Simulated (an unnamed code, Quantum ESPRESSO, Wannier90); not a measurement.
# Ballistic channels from Wannier functions: straight chain of alternating Au and S, spacing 2.30 Å, part 5 of 5

Aim: a Wannier model and the conductance steps that follow from it, for this wire: straight chain of alternating Au and S, spacing 2.30 Å.

Quantum ESPRESSO 7.5 and Wannier90 3.1.0; plane-wave DFT, PBE, GBRV ultrasoft pseudopotentials; cross-check by the unnamed code with PAW datasets.

So far. Step 2 (SCF with pw.x): The run needed 10 iterations to bring the estimated error under 1e-07 Ry. Step 6 (Localisation, bands and conductance): Bands and channels are those of the Wannier model: bands that were not projected, and all outside the frozen window, are missing or only approximate.

### 10. The same in the unnamed code

A second code with its own PAW datasets, on the same atoms.

Level of this step: plane-wave DFT, PBE, unnamed-code PAW (unnamed code).

input.yaml reads:

```yaml
crystal:
  lattice:
    - [8.0, 0.0, 0.0]
    - [0.0, 8.0, 0.0]
    - [0.0, 0.0, 4.5928]
  atoms:
    - { symbol: Au, position: [0.0, 0.0, 0.0] }
    - { symbol: S, position: [0.0, 0.0, 0.5] }
kpoints:
  mp_grid: { grid: [1, 1, 16] }
hamiltonian:
  xc: pbe
scf:
  occupations: { method: fermi_dirac, width: 0.05 }
  convergence: { dr2_threshold: 1.0e-08 }
output:
  transmission:
    leads: [[0, 0]]
    e_range: [-4.0, 2.0]
    de: 0.05
    kmesh: [1, 1]
    reduced_basis: true
```

On the command line:

```sh
$ dft run input.yaml --threads 2 --pin off --max-ram 4096MiB --backend cpu --events-out ev --progress --plain --runs-dir out
```

Numbers of over 12 decimals in the logs are rounded to 6 here.

The log of the run:

```text
Engine: dft, aarch64-unknown-linux-gnu
Pseudopotentials: kind: paw
Pseudopotential: Au, paw, valence charge 19, recommended cutoff 420 eV (normal), Au.paw
Pseudopotential: S, paw, valence charge 6, recommended cutoff 420 eV (normal), S.paw
Functional definition: PBE
  parameter kappa = 0.804
  parameter beta = 0.066725
  exchange = pbe_x(kappa = kappa, mu = beta*pi^2/3)
  correlation = pbe_c(beta = beta)
Crystal: 2 atoms, lattice volume = 293.939 Å³
Basis set: ecut = 420 eV, 5791 PW (Γ)
Bands: 17, of which v1, the nominal top of the filled ones, is band 13 counted from 1 (12 counted from 0)
Symmetry: 16 space group operations
Space group: P4/mmm (ITA 123), of the structure as read, at distance tolerance 6.6e-5 Å
k-points: 9 of 16
Non-local potential: Au, projectors of the file, l = 0: 3, l = 1: 2, l = 2: 2, l = 3: 1
Non-local potential: S, projectors of the file, l = 0: 2, l = 1: 2, l = 2: 2
PAW form: soft (Blöchl's): semilocal exchange-correlation on the pseudo side does not see the compensation charge
PAW one-centre angular grid: Au, 590 points (default); XC on 64 Gauss nodes
PAW one-centre angular grid: S, 110 points (default); XC on 64 Gauss nodes
Initial density: superposition of atomic densities (neutral atoms: chi_scale 0, normalization atom), corrected by the library's trained network
Initial wavefunctions: pseudopotential atomic-orbital guess
Functional: x = pbe(κ = 0.804, μ = 0.219515), c = pbe(β = 0.066725)
SCF iter   1: F=—  HF=-14050.066199 eV  |F-HF|=—  |Δ(HF+E_count)|=         —  Δρ=1.86e-3  dr2=5.97e-3  ethr=1.77e-3  ⟨swp⟩=6.2  Hψ=860  notcnv=0
preconditioner: auto → LDOS  [insulator: Δε(μ)=0.289 eV  Ē_g=8.593 eV  σ=0.050 eV  W_gap=0.51  n_scr=38 (ndim 8)  ℏωp=8.9 eV  f_vac=0.731  D(μ)=2.71/eV (n_scr^D=8)  ε∞_Penn≈2.1  β→1.0]
SCF iter   2: F=—  HF=-14050.067986 eV  |F-HF|=—  |Δ(HF+E_count)|=   1.79e-3  Δρ=5.51e-4  dr2=7.61e-4  ethr=2.39e-5  ⟨swp⟩=2.6  Hψ=346  notcnv=0
SCF iter   3: F=—  HF=-14050.067795 eV  |F-HF|=—  |Δ(HF+E_count)|=   1.92e-4  Δρ=1.63e-4  dr2=5.72e-5  ethr=3.05e-6  ⟨swp⟩=2.0  Hψ=288  notcnv=0
SCF iter   4: F=—  HF=-14050.067788 eV  |F-HF|=—  |Δ(HF+E_count)|=   6.95e-6  Δρ=2.46e-5  dr2=1.59e-6  ethr=2.29e-7  ⟨swp⟩=2.8  Hψ=276  notcnv=0
SCF iter   5: F=—  HF=-14050.067864 eV  |F-HF|=—  |Δ(HF+E_count)|=   7.67e-5  Δρ=9.10e-6  dr2=2.96e-7  ethr=6.38e-9  ⟨swp⟩=2.9  Hψ=267  notcnv=0
SCF iter   6: F=—  HF=-14050.067864 eV  |F-HF|=—  |Δ(HF+E_count)|=   4.49e-8  Δρ=4.65e-6  dr2=1.05e-7  ethr=1.18e-9  ⟨swp⟩=1.2  Hψ=171  notcnv=0
SCF iter   7: F=-14050.067864 eV  HF=-14050.067864 eV  |F-HF|=7.31e-10  |Δ(HF+E_count)|=  7.39e-10  Δρ=1.44e-6  dr2=7.82e-9  ethr=4.00e-11  ⟨swp⟩=2.6  Hψ=501  notcnv=0
SCF 1 converged in 7 iterations: F = -14050.067864 eV  dr2 = 7.82e-9
  greatest PAW one-centre occupation: 1.000 electrons in one spin orbital (limit 2), on the Au atom at site 0 (counted from 0), in its partial waves of l = 0
transmission: 6 of 36 steps passed
transmission: 12 of 36 steps passed
[...]
transmission: 36 of 36 steps passed
SCF converged after 7 iterations
Free energy (F): -14050.067864 eV
Harris-Foulkes:  -14050.067864 eV  (|F-HF|=7.31e-10)
Internal energy: -14050.047708 eV  (E = F + TS)
E sigma→0 (E₀):  -14050.057786 eV
Entropy (-TS):   -0.020156 eV (-10.078 meV/atom)
Fermi energy:    -3.650207 eV
--- Per-component energies (eV) ---
  E_band       = -706.628621
  E_kinetic    = 706.756521
  E_local      = -6236.424285  (includes V_loc(G=0)·N_el)
  E_nonlocal   = 102.073875
  E_hartree    = 2722.337224
  E_xc         = -321.193637
  E_vxc        = -357.120565  (∫ρ·V_xc dr)
  E_paw        = -10306.841689  (= ΣΔE_a)
  E_vpaw       = -366.584679  (= ΣTr[D̂ρ^β])
  E_aug_tail   = 0.001415  (compensation charges beyond the density's cutoff)
  E_ewald      = -716.757132
  E_smearing   = -0.020156  (= −TS)
  E_closure    = 0.000000  (closes the sum)
  Σ components = -14050.067864   (vs F -14050.067864, Δ=0.00e0)
--- Band table (eV; the first three rows and the last of 9) ---
  k-point 0: bands = [... 9 lower, -6.3581, -6.3573, -5.1601, -5.1601, -2.5468, 1.5350, 2.3635, 2.3635]
  k-point 1: bands = [... 9 lower, -6.3568, -6.0448, -5.0847, -5.0847, -2.3048, 1.5616, 2.3437, 2.3437]
  k-point 2: bands = [... 9 lower, -6.3551, -5.8079, -4.8808, -4.8808, -1.6595, 1.6428, 2.2758, 2.2758]
  k-point 8: bands = [... 9 lower, -6.3421, -5.5091, -3.3682, -3.3682, 1.1180, 1.1180, 2.5907, 2.9305]
--- Transmission ---
  basis      : 561 plane waves across, 6 finite elements along
  points     : 1, standing for a mesh of 1 x 1
  energies   : 121 from -4.000000 to 2.000000 eV about the Fermi level, 0.050000 eV apart; the leads are filled to 0.000000 eV, and channels, transmission and decay are at 0.000000 eV
  crystal 0  : Au1S1, at the sites [0, 0], period 4.5928 Å: whole cells are its period
    offset         : up to 0.0000 Å between an atom of the period and one for which it stands
    channels       : 2.000000e0 a spin
    conductance    : none, the energies end too early or step too widely for 300 K: set another output.transmission.e_range or a lower de, or, where they end at an eighth of basis.ecutwfc, a higher one
```

Elapsed: 27 s, on 2 threads of Arm Neoverse V2, shared host; peak memory 0.5 GiB.

This step gave:

- free energy: -14050.0679 eV
- energy at zero smearing: -14050.0578 eV
- smearing term TS: 0.02016 eV
- Fermi energy: -3.650 eV
- symmetry operations: 16
- lead channels at the Fermi level, one spin: 2

Per spin. The open channels by energy, zero at the Fermi level:

```csv
energy (eV),open channels
-4.0000,3
-3.7500,3
-3.5000,3
-3.2500,1
-3.0000,1
-2.7500,0
-2.5000,1
-2.2500,1
-2.0000,1
-1.7500,0
-1.5000,2
-1.2500,2
-1.0000,2
-0.7500,2
-0.5000,2
-0.2500,2
0.0000,2
0.2500,2
0.5000,0
0.7500,0
1.0000,0
1.2500,1
1.5000,1
1.7500,1
2.0000,1
```

### 11. By hand

2 channels × 77.48 µS = 155 µS, a two-terminal resistance of 12.906/2 = 6.45 kΩ whatever the wire's length, as long as nothing scatters.

### 12. What came out

```
open channels at the Fermi level, per spin : 2
total spread                               : 17.1 Å²
gauge-invariant spread                     : 16.4 Å²
largest band misfit in the frozen window   : 0.00946 eV
channels at the Fermi level by unnamed     : 2
```

**Reading.** The wire offers 2 channels per spin at the Fermi level. Between -4 and 1.5 eV the channel count from Wannier functions equals that from the unnamed code's layer matching at 96 % of the energies; outside the frozen window the Wannier bands are not held to the plane-wave ones. Each plane-wave level in the frozen window has a Wannier level within 0.01 eV; this test doesn't see extra bands that a model may add. The wire is perfect, so the conductance only counts bands: each channel, with its partner of the other spin, carries G₀ = 2e²/h. It was run without spin polarisation, which was not tested. Spin-orbit coupling is left out; depending on the atoms that carry the levels of interest, it can split and shift them by tenths of an eV to an eV or more. The runs have no spin polarisation although the electron count is odd.

[Logs are printed without paths, hosts, clocks, repeated set-up lines and the standing remarks that a program may print on its own settings, such as how far it seeks lower states.]

[Hosts, paths, dates, database ids (printed as entryN), source tags and the programs' standing remarks are cut or masked in the printed files.]

[Maps of the electrostatic potential energy from the unnamed code leave out the sawtooth potential of an applied field or a dipole correction, so their vacuum need not be flat; planar profiles and work functions include it.]
